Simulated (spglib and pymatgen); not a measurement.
Space group Cmcm (No. 63); a = 4.881 Å, b = 16.258 Å, c = 12.329 Å, α = β = γ = 90.00°

```
atom  site  symmetry       x       y       z
----  ----  --------  ------  ------  ------
Cs      4c       m2m  0.0000  0.2485  0.7500
Sr      4b     2/m..  0.0000  0.5000  0.0000
I       8f       m..  0.0000  0.1326  0.0509
I       4c       m2m  0.0000  0.4349  0.2500
```

Task: Do the factor-group analysis of the Γ-point phonons.

Result: Point group mmm, 10 atoms in the primitive cell, 30 modes. Γ = 4Ag + 3B1g + B2g + 4B3g + 2Au + 6B1u + 6B2u + 4B3u. Acoustic: B1u + B2u + B3u. IR active: 5B1u + 5B2u + 3B3u. Raman active: 4Ag + 3B1g + B2g + 4B3g. Silent: 2Au. (Labels as in phonopy's character tables, standard setting.)

Task: Can this crystal be polar, piezoelectric or chiral, and how many independent tensor components has it?

Result: 
* **Point group**: mmm
* **Centre of inversion**: yes
* **Chiral (Sohncke) group**: no
* **Spontaneous polarisation**: forbidden
* **Dielectric tensor**: 3 independent; non-zero ε11, ε22, ε33
* **Piezoelectric tensor**: all zero
* **Elastic tensor**: 9 independent; non-zero C11, C12, C13, C22, C23, C33, C44, C55, C66

(Cartesian frame: a along x, b in the xy plane; Voigt indices.)

The structure is the DFT-relaxed one (GGA, GGA+U or r2SCAN) of Materials Project entry mp-1080232. Analysis: spglib and pymatgen, 0.01 Å.
